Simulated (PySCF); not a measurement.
Isomers of C2H3NO2. Gas-phase values, no solvent. One relaxed conformer stands for each flexible species; it need not be the lowest. Strings in code marks are SMILES. All members: neutral, multiplicity 1. Level: B3LYP-D3(BJ)/def2-TZVP // PBE0-D4/def2-TZVP (PySCF), beside PBE-D3(BJ)/def2-TZVP // PBE0-D4/def2-TZVP (PySCF) at the same geometries. B3LYP has the VWN-RPA correlation part, as in Gaussian. 

```csv
species,"HOMO–LUMO gap, PBE (eV)","HOMO–LUMO gap, B3LYP-D3(BJ) (eV)"
"`NC(O)=C=O` (H–N–C–O torsion -97°, N–C–O–H torsion -65°)",2.77,4.70
"`O=CNC=O` (O–C–N–C torsion 0°, C–N–C–O torsion 0°)",3.66,5.89
"`O=C/N=C/O` (O–C–N–C torsion 34°, N–C–O–H torsion 2°)",3.66,5.87
"`C=NC(=O)O` (C–N–C–O torsion 65°, O–C–O–H torsion 0°)",3.85,6.03
"`[H]/N=C/OC=O` (N–C–O–C torsion 180°, C–O–C–O torsion 0°)",4.53,withheld
"`N#COCO` (C–O–C–O torsion 63°, O–C–O–H torsion -79°)",6.65,8.41
```

Fit y = a + b·x, y being the HOMO–LUMO gap at the first level, to the 5 complete rows by least squares, with x = the PBE value in eV. Give a, b and the rms residual, and predict the withheld value.

Means of the 5 rows: x̄ = 4.118, ȳ = 6.18 eV. Σ(x − x̄)² = 8.7195 and Σ(x − x̄)(y − ȳ) = 7.9564, so b = 0.912 and a = ȳ − b·x̄ = 2.424 eV. The rms residual is 0.146 eV. At x = 4.53 the line gives 6.56 eV. The run for `[H]/N=C/OC=O` (N–C–O–C torsion 180°, C–O–C–O torsion 0°) gave 6.75 eV, so the line is off by 0.19 eV, within twice the rms residual.

Codes: PySCF.
